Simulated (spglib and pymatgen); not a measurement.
**Y$_{2}$MgGe$_{2}$ structure problem**

Space group P4/mbm (No. 127); a = b = 7.260 Å, c = 4.239 Å, α = β = γ = 90.00°

| atom | site | symmetry | x | y | z |
|---|---|---|---|---|---|
| Y | 4h | m.2m | 0.3222 | 0.1778 | 0.5000 |
| Mg | 2a | 4/m.. | 0.0000 | 0.0000 | 0.0000 |
| Ge | 4g | m.2m | 0.1227 | 0.3773 | 0.0000 |

**Question.** Which reflections appear in the electron diffraction pattern down [111]?

**Answer.** one of each Friedel pair, out to 0.77 1/Å (kinematic intensities, thin crystal, no double diffraction; above 0.5 % of the strongest):

```
hkl      g (1/Å)  d (Å)  I (%)
-------  -------  -----  -----
1 -1 0     0.195  5.134     21
2 -1 -1    0.388  2.578    100
1 -2 1     0.388  2.578    100
2 -2 0     0.390  2.567     21
1 1 -2     0.510  1.959    6.3
2 0 -2     0.546  1.830    5.5
0 2 -2     0.546  1.830    5.5
3 -2 -1    0.550  1.819    5.6
2 -3 1     0.550  1.819    5.6
3 -3 0     0.584  1.711     37
3 -1 -2    0.642  1.557     23
1 -3 2     0.642  1.557     23
4 -3 -1    0.728  1.374    1.0
3 -4 1     0.728  1.374    1.0
2 1 -3     0.772  1.296     24
1 2 -3     0.772  1.296     24
```

Structure: Materials Project mp-865747, relaxed with DFT. (spglib and pymatgen; tolerance 0.01 Å.)
